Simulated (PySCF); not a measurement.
C3H4O2, SMILES C(/O)=C/C=O.

Coordinates come from a ωB97X-D3(BJ)/def2-SVP optimisation. One conformer was computed; it need not be the lowest.

Level of theory: PySCF 2.14.0 with TDDFT-PBE/def2-SVPD.

Vertical excitations. Gas-phase values at a fixed geometry. State labels are in the subgroup Cs.

Computed excitation energies, oscillator strengths and character:
```json
[
 {"state": "S1", "symmetry": "A\"", "energy (eV)": "3.64", "λ (nm)": "341", "f": "0.001", "main pairs": "HOMO→LUMO 100 %"},
 {"state": "S2", "symmetry": "A'", "energy (eV)": "4.98", "λ (nm)": "249", "f": "0.194", "main pairs": "HOMO−1→LUMO 98 %"},
 {"state": "S3", "symmetry": "A'", "energy (eV)": "6.42", "λ (nm)": "193", "f": "0.007", "main pairs": "HOMO→LUMO+1 99 %"},
 {"state": "S4", "symmetry": "A\"", "energy (eV)": "6.53", "λ (nm)": "190", "f": "0.010", "main pairs": "HOMO−1→LUMO+1 100 %"},
 {"state": "S5", "symmetry": "A\"", "energy (eV)": "6.57", "λ (nm)": "189", "f": "0.000", "main pairs": "HOMO−2→LUMO 97 %"},
 {"state": "S6", "symmetry": "A\"", "energy (eV)": "6.73", "λ (nm)": "184", "f": "0.000", "main pairs": "HOMO→LUMO+2 97 %"},
 {"state": "S7", "symmetry": "A'", "energy (eV)": "7.19", "λ (nm)": "172", "f": "0.021", "main pairs": "HOMO→LUMO+3 99 %"},
 {"state": "S8", "symmetry": "A\"", "energy (eV)": "7.31", "λ (nm)": "170", "f": "0.000", "main pairs": "HOMO−1→LUMO+3 100 %"},
 {"state": "S9", "symmetry": "A'", "energy (eV)": "7.32", "λ (nm)": "169", "f": "0.044", "main pairs": "HOMO→LUMO+4 97 %"},
 {"state": "S10", "symmetry": "A\"", "energy (eV)": "7.42", "λ (nm)": "167", "f": "0.007", "main pairs": "HOMO−1→LUMO+4 99 %"},
 {"state": "T1", "symmetry": "A'", "energy (eV)": "3.16", "λ (nm)": "392", "f": "0", "main pairs": "HOMO−1→LUMO 99 %"},
 {"state": "T2", "symmetry": "A\"", "energy (eV)": "3.23", "λ (nm)": "384", "f": "0", "main pairs": "HOMO→LUMO 100 %"},
 {"state": "T3", "symmetry": "A'", "energy (eV)": "6.09", "λ (nm)": "204", "f": "0", "main pairs": "HOMO−3→LUMO 91 %"},
 {"state": "T4", "symmetry": "A'", "energy (eV)": "6.12", "λ (nm)": "203", "f": "0", "main pairs": "HOMO−1→LUMO+2 91 %"}
]
```
Triplets are in the Tamm–Dancoff approximation, which puts them higher than full response would, so one can lie above its singlet here.
